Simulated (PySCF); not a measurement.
Gas-phase reaction: InCl2 + HCl = InHCl2 + Cl

Energies from PySCF, thermal terms from the rigid-rotor harmonic-oscillator model, ideal gas at 1 bar. † marks an energy on the PBE0/def2-TZVP geometry and frequencies. MP2 and CCSD(T) freeze the core. Open shells (unrestricted): InCl2 (multiplicity 2), Cl (multiplicity 2, electronic degeneracy 6); the rest are closed-shell singlets. Spin-orbit splitting is ignored; it lowers the true energy and changes the entropy of Cl. B3LYP is the form with VWN-RPA correlation. In: scalar-relativistic def2 core potential, no spin-orbit coupling. InCl2, InHCl2: computed as isolated molecules; such fragments, hydroxides, amides, oligomers or adducts are transient or little studied in the gas. MP2 isn't extrapolated to the basis-set limit; its ΔH°(298 K) is 133.0 kJ in def2-SVP and 150.9 kJ in def2-TZVPP. CCSD(T) isn't extrapolated to the basis-set limit; its ΔH°(298 K) is 125.7 kJ in def2-SVP and 139.2 kJ in def2-TZVPP. The harmonic model lacks anharmonicity and excited electronic states, which grow with temperature; levels with a mode under 35 cm⁻¹ are left out. Soft modes under 120 cm⁻¹ make the harmonic entropy rough for InCl2, InHCl2.

ΔH° and ΔS° at 298 K: B3LYP/def2-TZVP† 155 kJ, -19 J/K; BLYP/def2-TZVP† 165 kJ, -19 J/K; CCSD(T)/def2-SVP† 126 kJ, -19 J/K; M06-2X/def2-TZVP† 159 kJ, -19 J/K; MP2/def2-TZVPP† 151 kJ, -19 J/K; PBE/def2-TZVP† 170 kJ, -19 J/K.

Task: With the heat capacities included, give log10 K (1 bar) at 600, 800, 1000, 1600, 1800 K from B3LYP/def2-TZVP†, BLYP/def2-TZVP†, CCSD(T)/def2-SVP†, M06-2X/def2-TZVP†, MP2/def2-TZVPP†, PBE/def2-TZVP†.

Result: 
```json
[
 {"T (K)": "600", "B3LYP/def2-TZVP†": "-14.4", "BLYP/def2-TZVP†": "-15.4", "CCSD(T)/def2-SVP†": "-11.9", "M06-2X/def2-TZVP†": "-14.8", "MP2/def2-TZVPP†": "-14.1", "PBE/def2-TZVP†": "-15.8"},
 {"T (K)": "800", "B3LYP/def2-TZVP†": "-11.0", "BLYP/def2-TZVP†": "-11.7", "CCSD(T)/def2-SVP†": "-9.1", "M06-2X/def2-TZVP†": "-11.2", "MP2/def2-TZVPP†": "-10.7", "PBE/def2-TZVP†": "-12.0"},
 {"T (K)": "1000", "B3LYP/def2-TZVP†": "-8.9", "BLYP/def2-TZVP†": "-9.5", "CCSD(T)/def2-SVP†": "-7.4", "M06-2X/def2-TZVP†": "-9.1", "MP2/def2-TZVPP†": "-8.7", "PBE/def2-TZVP†": "-9.7"},
 {"T (K)": "1600", "B3LYP/def2-TZVP†": "-5.7", "BLYP/def2-TZVP†": "-6.1", "CCSD(T)/def2-SVP†": "-4.8", "M06-2X/def2-TZVP†": "-5.8", "MP2/def2-TZVPP†": "-5.6", "PBE/def2-TZVP†": "-6.2"},
 {"T (K)": "1800", "B3LYP/def2-TZVP†": "-5.1", "BLYP/def2-TZVP†": "-5.4", "CCSD(T)/def2-SVP†": "-4.3", "M06-2X/def2-TZVP†": "-5.2", "MP2/def2-TZVPP†": "-5.0", "PBE/def2-TZVP†": "-5.6"}
]
```
